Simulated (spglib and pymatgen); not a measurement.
Co₂PHO₅: orthorhombic, a = 8.1648 Å, b = 8.4059 Å, c = 6.0370 Å, α = 90.00°, β = 90.00°, γ = 90.00°.

Q: Compute d for (-1 2 -1) and (-2 -1 3) and their interplanar angle.

A: d(-1 2 -1) = 3.177 Å, d(-2 -1 3) = 1.765 Å, angle between normals 116.9°; both lie in the zone [111].

Q: Compute d for (010) and (-1 2 2) and their interplanar angle.

A: d(010) = 8.406 Å, d(-1 2 2) = 2.348 Å, angle between normals 56.0°; both lie in the zone [201].

Q: Give the spacings of the planes (2 0 -1) and (3 -2 0) and the angle between them.

A: d(2 0 -1) = 3.382 Å, d(3 -2 0) = 2.284 Å, angle between normals 45.9°; both lie in the zone [-2 -3 -4].

Coordinates from mp-505217 of the Materials Project (computed, not measured). (spglib and pymatgen; tolerance 0.01 Å.)
